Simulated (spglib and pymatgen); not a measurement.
# YAl2Pd5 in I4/mmm

Space group I4/mmm (No. 139); a = 4.111 Å, b = 4.111 Å, c = 14.890 Å, α = 90.00°, β = 90.00°, γ = 90.00°

```csv
atom,site,symmetry,x,y,z
Y,2a,4/mmm,0.0000,0.0000,0.0000
Al,4e,4mm,0.0000,0.0000,0.2533
Pd,2b,4/mmm,0.0000,0.0000,0.5000
Pd,8g,2mm.,0.0000,0.5000,0.1448
```

Q: Generate every atomic position in the conventional cell.

A: 16 atoms, in fractional coordinates:

```
atom       x       y       z
----  ------  ------  ------
Y     0.0000  0.0000  0.0000
Y     0.5000  0.5000  0.5000
Al    0.0000  0.0000  0.2533
Al    0.0000  0.0000  0.7467
Al    0.5000  0.5000  0.2467
Al    0.5000  0.5000  0.7533
Pd    0.0000  0.0000  0.5000
Pd    0.5000  0.5000  0.0000
Pd    0.0000  0.5000  0.1448
Pd    0.0000  0.5000  0.3552
Pd    0.0000  0.5000  0.6448
Pd    0.0000  0.5000  0.8552
Pd    0.5000  0.0000  0.1448
Pd    0.5000  0.0000  0.3552
Pd    0.5000  0.0000  0.6448
Pd    0.5000  0.0000  0.8552
```

Coordinates from mp-1078938 of the Materials Project (computed, not measured). (spglib and pymatgen; tolerance 0.01 Å.)
